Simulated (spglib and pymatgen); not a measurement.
Space group Cmcm (No. 63); a = 5.757 Å, b = 12.923 Å, c = 5.570 Å, α = β = γ = 90.00°

```csv
atom,site,symmetry,x,y,z
Sb,4c,m2m,0.0000,0.0754,0.7500
Pb,4c,m2m,0.0000,0.6123,0.2500
Br,4c,m2m,0.0000,0.2551,0.2500
O,8e,2..,0.2250,0.0000,0.0000
```

**Question.** How many optical modes are there at Γ, of which symmetry, and which show in IR and Raman spectra?

**Answer.** Point group mmm, 10 atoms in the primitive cell, 30 modes. Γ = 4Ag + 5B1g + 2B2g + 4B3g + Au + 5B1u + 5B2u + 4B3u. Acoustic: B1u + B2u + B3u. IR active: 4B1u + 4B2u + 3B3u. Raman active: 4Ag + 5B1g + 2B2g + 4B3g. Silent: Au. (Labels as in phonopy's character tables, standard setting.)

Coordinates from mp-1206466 of the Materials Project (computed, not measured). By spglib and pymatgen, symprec 0.01 Å.
